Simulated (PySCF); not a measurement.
One ligand Y is varied and pulled off as a radical: Zn(F)1–Y. Isolated molecules, 0 K electronic values unless said otherwise. One relaxed conformer stands for each flexible species; it need not be the lowest. Multiplicities are imposed; where one is given, others were not computed. Strings in code marks are SMILES.

These are PBE-D3(BJ)/def2-TZVP // PBE-D3(BJ)/def2-SVP (PySCF) values and carry that method's errors. All candidates: neutral, multiplicity 1. 

```json
{
 "HOMO–LUMO gap": "4.30 eV",
 "LUMO": "-1.96 eV",
 "HOMO": "-6.26 eV"
}
```

Which member has these values?
A) [Zn(F)(CH3)]
B) [Zn(F)(Br)]
C) [Zn(F)(NH2)]
D) [Zn(F)2]

C, [Zn(F)(NH2)]. The others give [Zn(F)2]: 5.58 eV, -3.00 eV, -8.58 eV; [Zn(F)(Br)]: 4.72 eV, -2.86 eV, -7.58 eV; [Zn(F)(CH3)]: 6.24 eV, -1.39 eV, -7.63 eV
